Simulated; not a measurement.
A series of runs on BP (Pm-3m, 2 atoms in the cell)

```
CELL_PARAMETERS angstrom
      2.55821     0.00000     0.00000
      0.00000     2.55821     0.00000
      0.00000     0.00000     2.55821
ATOMIC_POSITIONS crystal
  B  0.00000 0.00000 0.00000
  P  0.50000 0.50000 0.50000
```

Base run A: PBE, self-consistent single point.

Its settings: basis.ecutwfc = 30.9 Ry; kpoints.mp_grid.grid = 10 10 10; hamiltonian.xc = pbe; hamiltonian.pseudopotentials = {kind: paw} (the program's default PAW files); scf.occupations.method = cold; scf.occupations.width = 0.0037 Ry.

The starting cell was generated: these elements placed on a structure prototype, without a prior relaxation; it need not be a known phase or ordering of this composition. In the base run, with a pressure of about 33 GPa the cell is away from its equilibrium volume at this level. The program's pressure includes its estimate of the finite-basis (Pulay) stress. The run gives no clean gap (levels at the Fermi energy touch, overlap or are partly filled at this smearing), which alone does not show that the compound is a metal.

Runs:
- B: hamiltonian.xc: pbe → lda [LDA (PW92)]
- C: hamiltonian.xc: pbe → pbesol [PBEsol]
- D: hamiltonian.xc: pbe → rpbe [RPBE]
- E: hamiltonian.xc: pbe → revpbe [revPBE]
- F: hamiltonian.xc: pbe → blyp [BLYP]
- G: basis.ecutwfc: 30.9 Ry → 36.7 Ry; hamiltonian.xc: pbe → r2scan [r2SCAN]

```json
[
 {"run": "A", "pressure (GPa)": "33.33"},
 {"run": "B", "pressure (GPa)": "26.13"},
 {"run": "C", "pressure (GPa)": "29.17"},
 {"run": "D", "pressure (GPa)": "36.05"},
 {"run": "E", "pressure (GPa)": "35.44"},
 {"run": "F", "pressure (GPa)": "47.68"},
 {"run": "G", "pressure (GPa)": "29.85"}
]
```

Run C against A: The pressure goes from 33.33 to 29.17 GPa.

Run G against A: The pressure goes from 33.33 to 29.85 GPa.

Run B against A: The pressure goes from 33.33 to 26.13 GPa.

Keys are those of the program.
